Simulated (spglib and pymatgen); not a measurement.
A powder of CeRhPb is hexagonal.

Simulated powder pattern, Co Kα, λ = 1.79026 Å (kinematic, ideal powder, no thermal factors, no anomalous dispersion; the 18 strongest lines at most, above 1 %, up to 2θ = 90°):

| 2θ (°) | I/Imax (%) |
|---|---|
| 15.38 | 6.2 |
| 25.69 | 8.2 |
| 26.80 | 7.0 |
| 37.47 | 100 |
| 40.72 | 74 |
| 41.47 | 59 |
| 47.34 | 30 |
| 49.42 | 32 |
| 52.80 | 24 |
| 57.70 | 7.6 |
| 64.18 | 10 |
| 64.73 | 7.4 |
| 69.27 | 28 |
| 70.85 | 6.7 |
| 73.60 | 17 |
| 77.25 | 33 |
| 88.19 | 7.1 |
| 89.83 | 9.9 |

Problem. Index the lines and give the lattice centring and cell parameters.

Solution. Centring P, a = 7.7239 Å, b = 7.7239 Å, c = 4.0264 Å, α = 90.00°, β = 90.00°, γ = 120.00°. Lines: 15.38° (1 0 -1 0), 25.69° (0001), 26.80° (1 1 -2 0), 37.47° (1 1 -2 1), 40.72° (2 0 -2 1), 41.47° (2 1 -3 0), 47.34° (3 0 -3 0), 49.42° (2 1 -3 1), 52.80° (0002), 57.70° (3 1 -4 0), 64.18° (3 1 -4 1), 64.73° (4 0 -4 0), 69.27° (2 1 -3 2), 70.85° (4 0 -4 1), 73.60° (3 0 -3 2), 77.25° (3 2 -5 1), 88.19° (4 0 -4 2), 89.83° (1 1 -2 3). The structure behind the pattern has space group P-62m (No. 189); the lines alone need not fix it.

Coordinates from mp-1079682 of the Materials Project (computed, not measured). (spglib and pymatgen; tolerance 0.01 Å.)
